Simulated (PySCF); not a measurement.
Gas-phase reaction: InCH3 + C2H2 (acetylene) → InH + C3H4 (allene)

Method: PySCF energies (xtb for GFN2) plus ideal-gas RRHO corrections (1 bar). † marks an energy on the PBE0/def2-TZVP geometry and frequencies; other levels use their own. MP2 freezes the core. All species are closed-shell singlets. In: scalar-relativistic def2 core potential, no spin-orbit coupling. InCH3, InH: computed as isolated molecules; such fragments, hydroxides, amides, oligomers or adducts are transient or little studied in the gas. MP2 isn't extrapolated to the basis-set limit; its ΔH°(298 K) is 9.8 kJ in def2-SVP and 25.4 kJ in def2-TZVPP. The harmonic model lacks anharmonicity and excited electronic states, which grow with temperature; levels with a mode under 35 cm⁻¹ are left out.

| level | ΔE electronic, kJ | ΔH°(298 K), kJ | ΔS°(298 K), J/K | ΔG°(1200 K), kJ |
|---|---|---|---|---|
| GFN2-xTB | -62 | -69 | -11 | -54 |
| HF/def2-TZVP† | -7 | -12 | -9 | 3 |
| MP2/def2-SVP† | 15 | 10 | -9 | 24 |
| MP2/def2-TZVPP† | 31 | 25 | -9 | 40 |
| PBE/def2-TZVP† | -17 | -23 | -9 | -8 |
| PBE0/def2-SVP† | -26 | -31 | -9 | -17 |
| PBE0/def2-TZVP | -14 | -19 | -9 | -5 |
| r2SCAN/def2-TZVP† | -12 | -18 | -9 | -3 |
| LDA/def2-TZVP† | -26 | -32 | -9 | -17 |
| ωB97M-V/def2-TZVP† | -2 | -8 | -9 | 7 |
| ωB97X-V/def2-TZVP† | -4 | -10 | -9 | 5 |
ΔH° is lowest at GFN2-xTB and highest at MP2/def2-TZVPP†. No reference value is set beside these.
